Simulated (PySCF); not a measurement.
Gas-phase reaction: SiOF2 → Si + 2 F + O

Energies from PySCF (xtb for GFN2), thermal terms from the rigid-rotor harmonic-oscillator model, ideal gas at 1 bar. † marks an energy on the PBE0/def2-TZVP geometry and frequencies; other levels use their own. CCSD(T) freezes the core. Open shells (unrestricted): Si (multiplicity 3, electronic degeneracy 9), F (multiplicity 2, electronic degeneracy 6), O (multiplicity 3, electronic degeneracy 9); the rest are closed-shell singlets. GFN2 has no spin-polarisation term. Spin-orbit splitting is ignored; it lowers the true energy and changes the entropy of Si, F, O. SiOF2: computed as isolated molecules; such fragments, hydroxides, amides, oligomers or adducts are transient or little studied in the gas. CCSD(T) isn't extrapolated to the basis-set limit; its ΔH°(298 K) is 1542.4 kJ in def2-SVP and 1693.5 kJ in def2-TZVPP. The harmonic model lacks anharmonicity and excited electronic states, which grow with temperature; levels with a mode under 35 cm⁻¹ are left out.

```json
[
 {"level": "CCSD(T)/def2-TZVPP†", "ΔE electronic, kJ": "1707", "ΔH°(298 K), kJ": "1694", "ΔS°(298 K), J/K": "374", "ΔG°(1000 K), kJ": "1311"},
 {"level": "GFN2-xTB", "ΔE electronic, kJ": "2219", "ΔH°(298 K), kJ": "2206", "ΔS°(298 K), J/K": "370", "ΔG°(1000 K), kJ": "1827"},
 {"level": "HF/def2-TZVP†", "ΔE electronic, kJ": "1178", "ΔH°(298 K), kJ": "1164", "ΔS°(298 K), J/K": "374", "ΔG°(1000 K), kJ": "781"},
 {"level": "PBE/def2-TZVP†", "ΔE electronic, kJ": "1801", "ΔH°(298 K), kJ": "1787", "ΔS°(298 K), J/K": "374", "ΔG°(1000 K), kJ": "1404"},
 {"level": "r2SCAN/def2-TZVP†", "ΔE electronic, kJ": "1767", "ΔH°(298 K), kJ": "1753", "ΔS°(298 K), J/K": "374", "ΔG°(1000 K), kJ": "1370"},
 {"level": "ωB97M-V/def2-TZVP†", "ΔE electronic, kJ": "1761", "ΔH°(298 K), kJ": "1747", "ΔS°(298 K), J/K": "374", "ΔG°(1000 K), kJ": "1364"},
 {"level": "ωB97X-V/def2-TZVP†", "ΔE electronic, kJ": "1755", "ΔH°(298 K), kJ": "1742", "ΔS°(298 K), J/K": "374", "ΔG°(1000 K), kJ": "1359"}
]
```
ΔH° is lowest at HF/def2-TZVP† and highest at GFN2-xTB. No reference value is set beside these.
